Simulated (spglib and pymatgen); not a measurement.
Total pair distribution g(r) of the ideal crystal, all pairs weighted alike, broadened by a Gaussian of σ = 0.08 Å:

```
r (Å) | g(r)
      2.5 |  0.00
      2.6 |  0.02
      2.7 | ## 0.74
      2.8 | ################## 5.76
      2.9 | ############################## 9.49
      3.0 | ########## 3.28
      3.1 | # 0.24
      3.2 |  0.00
      3.3 |  0.00
      3.4 |  0.00
      3.5 |  0.00
      3.6 |  0.00
      3.7 |  0.00
      3.8 |  0.01
      3.9 | # 0.20
      4.0 | ##### 1.50
      4.1 | ####### 2.35
      4.2 | ## 0.77
      4.3 |  0.05
      4.4 |  0.00
      4.5 |  0.00
      4.6 |  0.00
      4.7 |  0.01
      4.8 | # 0.31
      4.9 | ########## 3.12
      5.0 | #################### 6.48
      5.1 | ######### 2.82
      5.2 | # 0.26
      5.3 |  0.00
      5.4 |  0.00
      5.5 |  0.01
      5.6 | # 0.25
      5.7 | ##### 1.65
      5.8 | ####### 2.27
      5.9 | ## 0.66
      6.0 |  0.04
```

**Question.** Pick the candidate that matches the pair distribution.
A. ZrAl3, Pm-3m (No. 221), a = b = c = 4.0820 Å, α = β = γ = 90.00°
B. ZrAl2, P6₃/mmc (No. 194), a = b = 5.2756 Å, c = 8.7387 Å, α = β = 90.00°, γ = 120.00°
C. ZrSi2, Cmcm (No. 63), a = 3.6835 Å, b = 14.8711 Å, c = 3.6732 Å, α = β = γ = 90.00°
D. Zr2Al3, Fdd2 (No. 43), a = 9.5809 Å, b = 13.9346 Å, c = 5.5653 Å, α = β = γ = 90.00°

**Answer.** A, ZrAl3, Pm-3m (No. 221), a = b = c = 4.0820 Å, α = β = γ = 90.00°

Other candidates: ZrSi2, DFT-relaxed, Materials Project mp-1515; Zr2Al3, DFT-relaxed, Materials Project mp-1482; ZrAl2, DFT-relaxed, Materials Project mp-2772.

Coordinates from mp-569775 of the Materials Project (computed, not measured). (spglib and pymatgen; tolerance 0.01 Å.)
